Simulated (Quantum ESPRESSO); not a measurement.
# Convergence study of the k-point mesh at a smearing width of 0.3 eV for Mo (Im-3m, 1 atom in the cell)

```yaml
crystal:
  lattice:
    - [1.56713, 1.56713, 1.56713]
    - [-1.56713, 1.56713, 1.56713]
    - [-1.56713, -1.56713, 1.56713]
  atoms:
    - { symbol: Mo, position: [0.00000, 0.00000, 0.00000] }
```

Level of theory: LDA (PZ), GBRV 1.5 ultrasoft (LDA) pseudopotentials (plane waves; Quantum ESPRESSO 7.5).

Base settings: ecutwfc = 40 Ry; ecutrho = 320 Ry; occupations = smearing; smearing = fermi-dirac; degauss = 0.0073499 Ry; potentials = {Mo: mo_lda_v1.uspp.F.UPF}; K_POINTS = automatic 15 15 15 0 0 0; conv_thr = 1e-09 Ry.

In this ladder: degauss = 0.02205 Ry.

The count of work is k-points × plane waves × bands × iterations; it is no time. 

The starting cell has typed, rounded lattice constants, without a prior relaxation at this level. Its lattice was rescaled by up to half a per cent. Spin polarisation is off. In the base run, with a pressure of about -6 GPa the cell is away from its equilibrium volume at this level.

Steps (K_POINTS): automatic 5 5 5 0 0 0; automatic 6 6 6 0 0 0; automatic 8 8 8 0 0 0; automatic 9 9 9 0 0 0; automatic 11 11 11 0 0 0; automatic 13 13 13 0 0 0; automatic 16 16 16 0 0 0; automatic 19 19 19 0 0 0; automatic 29 29 29 0 0 0; automatic 35 35 35 0 0 0.

**Question.** What is the coarsest K_POINTS that holds the free energy within 0.5 meV/atom of the last step, with all finer ones?

**Answer.** automatic 19 19 19 0 0 0, at 0.19 of the last step's count of work; the step before is off by 0.59 meV/atom.

**Question.** What is the coarsest K_POINTS that holds the pressure within 0.05 GPa of the last step, with all finer ones?

**Answer.** automatic 16 16 16 0 0 0, at 0.13 of the last step's count of work; the step before is off by 0.09 GPa.

```tsv
K_POINTS	free energy less the last step's (meV/atom)	pressure (GPa)	count of work / last
automatic 5 5 5 0 0 0	-58.95	-7.67	0.0085
automatic 6 6 6 0 0 0	-40.46	-5.96	0.016
automatic 8 8 8 0 0 0	10.19	-5.35	0.030
automatic 9 9 9 0 0 0	-7.47	-5.62	0.030
automatic 11 11 11 0 0 0	4.78	-5.34	0.048
automatic 13 13 13 0 0 0	-1.96	-5.59	0.072
automatic 16 16 16 0 0 0	-0.59	-5.52	0.13
automatic 19 19 19 0 0 0	-0.01	-5.50	0.19
automatic 29 29 29 0 0 0	0.01	-5.47	0.70
automatic 35 35 35 0 0 0	0.00	-5.49	1.0
```
